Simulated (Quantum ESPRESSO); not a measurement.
Electric field gradients in Cs2LiBiBr6

```yaml
crystal:
  lattice:
    - [0.00000, 5.67284, 5.67284]
    - [5.67284, 0.00000, 5.67284]
    - [5.67284, 5.67284, 0.00000]
  atoms:
    - { symbol: Cs, position: [0.75000, 0.75000, 0.75000] }
    - { symbol: Cs, position: [0.25000, 0.25000, 0.25000] }
    - { symbol: Li, position: [0.50000, 0.50000, 0.50000] }
    - { symbol: Bi, position: [0.00000, 0.00000, 0.00000] }
    - { symbol: Br, position: [0.74635, 0.25365, 0.25365] }
    - { symbol: Br, position: [0.25365, 0.74635, 0.74635] }
    - { symbol: Br, position: [0.25365, 0.74635, 0.25365] }
    - { symbol: Br, position: [0.74635, 0.25365, 0.74635] }
    - { symbol: Br, position: [0.25365, 0.25365, 0.74635] }
    - { symbol: Br, position: [0.74635, 0.74635, 0.25365] }
```
Geometry: a computed entry of the Materials Project; it was not checked against measured cells. It is Cs2LiBiBr6 in Fm-3m; whether this form has been observed was not checked. Stability against distortions was not tested.

Principal values are ordered |Vxx| ≤ |Vyy| ≤ |Vzz|, η = (Vxx − Vyy)/Vzz, and C_Q = eQVzz/h is given by its size. Cores are frozen. Against all-electron runs on small test molecules, this scheme's |Vzz| missed by −5 % on Br.

Quadrupole moments taken as inputs (sizes, barn, from the tables of PySCF and pymatgen): ¹³³Cs 0.00343, ⁷Li 0.0401, ²⁰⁹Bi 0.516, ⁷⁹Br 0.313.

Task: What do the calculations give at each independent site (field gradients by the PAW reconstruction of the field gradient on a scalar-relativistic PBE ground state (a modified build of Quantum ESPRESSO, JTH datasets), 20 Ha, k-mesh 4×4×4 through Γ)?

Result: 
```json
[
 {"site": "Cs (atoms 1, 2)", "site symmetry": "-43m", "Vzz (a.u.)": "0", "η_Q": "–", "∣C_Q∣ (MHz)": "0 (¹³³Cs)"},
 {"site": "Li (atom 3)", "site symmetry": "m-3m", "Vzz (a.u.)": "0", "η_Q": "–", "∣C_Q∣ (MHz)": "0 (⁷Li)"},
 {"site": "Bi (atom 4)", "site symmetry": "m-3m", "Vzz (a.u.)": "0", "η_Q": "–", "∣C_Q∣ (MHz)": "0 (²⁰⁹Bi)"},
 {"site": "Br (atoms 5, 6, 7, 8, 9, 10)", "site symmetry": "4mm", "Vzz (a.u.)": "2.504", "η_Q": "0.00", "∣C_Q∣ (MHz)": "184 (⁷⁹Br)"}
]
```
